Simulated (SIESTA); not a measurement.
A user runs SIESTA on Mg₁₄MnCd (Amm2, 16 atoms in the cell) and asks whether the run is sound. The aim is a self-consistent single point with DFT, LDA PW92, numerical atomic orbitals DZP, PseudoDojo LDA standard norm-conserving potentials (rewritten from UPF to PSML).

This input was run:

```
# files in the folder: Mg.psml Mn.psml Cd.psml (PseudoDojo LDA standard)
SystemName  Mg14MnCd
SystemLabel mg14mncd

NumberOfAtoms                16
NumberOfSpecies              3
%block ChemicalSpeciesLabel
  1 12 Mg
  2 25 Mn
  3 48 Cd
%endblock ChemicalSpeciesLabel
LatticeConstant              1.0 Bohr
%block LatticeVectors
    19.275603314    0.000000000    0.000000000
     0.000000000    5.952202656   10.313917318
     0.000000000   -5.952202656   10.313917318
%endblock LatticeVectors
AtomicCoordinatesFormat      Ang
%block AtomicCoordinatesAndAtomicSpecies
     0.000000000   -0.000000000    1.816713265  1
     0.000000000   -0.000000000    7.272310952  1
     5.100105000   -1.562978869    4.538344693  1
     5.100105000    1.562978869    4.538344693  1
     0.000000000   -1.572932143    4.550570366  1
     0.000000000    1.572932143    4.550570366  1
     2.619005920   -1.598697261    6.384967195  1
     7.581204080    1.598697261    6.384967195  1
     7.581204080   -1.598697261    6.384967195  1
     2.619005920    1.598697261    6.384967195  1
     2.589323309    0.000000000    3.608538552  1
     7.610886692    0.000000000    3.608538552  1
     2.556376630    0.000000000    9.092844740  1
     7.643833370    0.000000000    9.092844740  1
     5.100105000   -0.000000000    1.841928717  2
     5.100105000    0.000000000    7.274821581  3
%endblock AtomicCoordinatesAndAtomicSpecies

XC.functional                LDA
XC.authors                   PW92
PAO.BasisSize                SZ
PAO.EnergyShift              0.005 Ry
MeshCutoff                   400 Ry
%block kgrid.MonkhorstPack
    2   0   0  0.0
    0   3   0  0.0
    0   0   3  0.0
%endblock kgrid.MonkhorstPack
OccupationFunction           MP
OccupationMPOrder            0
ElectronicTemperature        0.05 eV
Spin                         polarized
%block DM.InitSpin
  1 +0.00
  2 +0.00
  3 +0.00
  4 +0.00
  5 +0.00
  6 +0.00
  7 +0.00
  8 +0.00
  9 +0.00
  10 +0.00
  11 +0.00
  12 +0.00
  13 +0.00
  14 +0.00
  15 +4.00
  16 +0.00
%endblock DM.InitSpin

MaxSCFIterations             150
SCF.Mixer.Method             Broyden
SCF.Mixer.Weight             0.1
SCF.Mixer.History            6
SCF.DM.Tolerance             1.0E-05
Diag.ParallelOverK           true
WriteForces                  true
Charge.Mulliken              end
```

Log, with long lists cut:

```
reinit: Reading from file input.fdf

reinit: System Name: Mg14MnCd
reinit: System Label: mg14mncd

NOTE on units for spin output:
{S} is the spin magnetic moment, in units of the Bohr magneton,
assuming a g-factor for the electron spin of exactly 2.
   [... lines left out ...]
initDM: WARNING: atom 2 has a closed-shell and cannot be polarized
initDM: WARNING: atom 3 has a closed-shell and cannot be polarized
initDM: WARNING: atom 4 has a closed-shell and cannot be polarized
initDM: WARNING: atom 5 has a closed-shell and cannot be polarized
initDM: WARNING: atom 6 has a closed-shell and cannot be polarized
initDM: WARNING: atom 7 has a closed-shell and cannot be polarized
initDM: WARNING: atom 8 has a closed-shell and cannot be polarized
initDM: WARNING: atom 9 has a closed-shell and cannot be polarized
initDM: WARNING: atom 10 has a closed-shell and cannot be polarized
initDM: WARNING: atom 11 has a closed-shell and cannot be polarized
initDM: WARNING: atom 12 has a closed-shell and cannot be polarized
initDM: WARNING: atom 13 has a closed-shell and cannot be polarized
initDM: WARNING: atom 14 has a closed-shell and cannot be polarized
initDM: WARNING: atom 16 has a closed-shell and cannot be polarized
DM filled with atomic data (user-defined):

InitMesh: MESH = 128 x 72 x 72 = 663552
InitMesh: Mesh cutoff (required, used) =   400.000   435.215 Ry

stepf: Methfessel-Paxton step function
       Using Hermite-Gauss polynomials of order  0
        iscf     Eharris(eV)        E_KS(eV)     FreeEng(eV)     dDmax    Ef(eV) dHmax(eV)
   scf:    1   -29888.432654   -30161.784254   -30161.792005  0.744724 -0.725318 66.967189
     spin moment: {S} , |S| = {        0.0        0.0    1.16841 }     1.16841
   scf:    2   -30250.997697   -30249.455277   -30249.455277  1.057463  3.012086  5.331801
     spin moment: {S} , |S| = {        0.0        0.0    5.00000 }     5.00000
   scf:    3   -30249.521686   -30249.488867   -30249.488867  0.004977  3.125193  4.643954
   [... lines left out ...]
     spin moment: {S} , |S| = {        0.0        0.0    5.00000 }     5.00000
   scf:   13   -30249.628856   -30249.628856   -30249.628856  0.000513  2.097382  0.000596
     spin moment: {S} , |S| = {        0.0        0.0    5.00000 }     5.00000
   scf:   14   -30249.628856   -30249.628856   -30249.628856  0.000015  2.097459  0.000399
     spin moment: {S} , |S| = {        0.0        0.0    5.00000 }     5.00000
   scf:   15   -30249.628856   -30249.628856   -30249.628856  0.000002  2.097458  0.000332
     spin moment: {S} , |S| = {        0.0        0.0    5.00000 }     5.00000
SCF Convergence by DM+H criterion
max |DM_out - DM_in|         :     0.0000024168
max |H_out - H_in|      (eV) :     0.0003324250
SCF cycle converged after 15 iterations

Using DM_out to compute the final energy and forces

siesta: E_KS(eV) =           -30249.6289

siesta: E_KS - E_eggbox =    -30249.6289

siesta: Atomic forces (eV/Ang):
     1    0.000000   -0.000000   -0.011933
     2    0.000000    0.000000   -0.070198
     3    0.000000   -0.108977    0.064974
     4    0.000000    0.108977    0.064974
     5    0.000000    0.047729    0.046367
     6    0.000000   -0.047729    0.046367
     7   -0.537880    0.015204   -0.192427
     8    0.537880   -0.015204   -0.192427
     9    0.537880    0.015204   -0.192427
    10   -0.537880   -0.015204   -0.192427
   [... lines left out ...]
siesta: FreeEng =    -30249.628856
siesta: Cell volume =        350.705623 Ang**3
siesta:         226.59157921        215.45811124  kBar
   [... lines left out ...]
    10     0.014079    9.985921    0.014079  Mg
    11     0.014255    9.985745    0.014255  Mg
    12     0.014255    9.985745    0.014255  Mg
    13     0.003474    9.996526    0.003474  Mg
    14     0.003474    9.996526    0.003474  Mg
    15    -0.185675   15.185675    4.814325  Mn
    16     0.032135   19.967865    0.032135  Cd
 Total    -0.000000                5.000000
```

Q: Can these results be used? Check the input.

A: The run is not sound. The fault is a minimal basis. One orbital a valence shell has little freedom to describe bonding. To fix it, use a double-zeta basis with polarisation or better. The run converged in 15 iterations without an error; against the sound input the pressure goes from 0.37 to 22.66 GPa, the largest force goes from 0.176 to 0.571 eV/Å and the size of the net moment goes from 0.23 to 0.31 μB/atom.

The sound input it was made from differs as follows (other fixes are possible):
```diff
-PAO.BasisSize                SZ
+PAO.BasisSize                DZP
```

With that input, the run converged in 30 iterations: free energy E − TS -30300.9376 eV; Fermi level (on the code's own zero) -3.45 eV; pressure 0.37 GPa; largest force (vector length) 0.176 eV/Å; size of the cell's spin moment 3.62 μB (DFT, LDA PW92, numerical atomic orbitals DZP, PseudoDojo LDA standard norm-conserving potentials (rewritten from UPF to PSML)).

On the sound input: the starting cell comes from a database of computed structures (which also holds hypothetical and non-ambient phases and stackings), without a prior relaxation at this level. With one magnetic atom in the cell only a parallel order is possible. Values carry the incompleteness of an atom-centred basis. Without a gap this mesh is coarse (it stands for a supercell whose shortest vector is 19 Å).
